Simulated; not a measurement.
Rows from a G0W0 calculation on CaTiN2 (Pmmn) (G0W0 on r2SCAN, plane waves, PAW; 4×4×2 mesh, 113 empty bands, screening to 60 eV), in eV. Spin-orbit coupling is left out.

```csv
row,k,band,start,Σx,Σc at the solution,Vxc
A,Γ,c2,12.640,-6.296,-4.497,-11.633
B,Γ,c1,10.886,-12.247,-5.688,-19.098
C,Γ,v2,9.697,-21.544,3.090,-19.073
D,Γ,v1,9.816,-20.224,3.050,-17.574
```

Work out each quasiparticle level and how far it moved.

The quasiparticle equation reads E = start + Σx + Σc(E) − Vxc.

```csv
row,E (eV),shift (eV)
A,13.479,+0.840
B,12.049,+1.163
C,10.315,+0.618
D,10.216,+0.400
```

The gap over the computed points goes from 1.07 eV to 1.73 eV.

Limits: not at the basis limit; coarse k mesh.

Run time: 6.2 s on 1 × NVIDIA H100 80GB HBM3 (shared by up to 3 runs) with 3 threads of AMD EPYC 7R13 (Zen 3), shared host (G0W0, r2SCAN, CaTiN2, 8 atoms, k-mesh 4×4×2, cutoff 500 eV, 113 empty bands, screening cutoff 60 eV, contour deformation).

[Paths, hosts, dates, memory and timing lines, banners, echoed tables and standing remarks are left out of the program output.]

[Logs are printed without paths, hosts, clocks, repeated set-up lines and the standing remarks that a program may print on its own settings, such as how far it seeks lower states.]

[Runs of the session that timed out or met a known fault of the program may be left out.]

[Cells called generated may have been cut or substituted from an entry of the Crystallography Open Database or the Materials Project.]

[Hosts, paths, dates, database ids (printed as entryN), source tags and the programs' standing remarks are cut or masked in the printed files.]
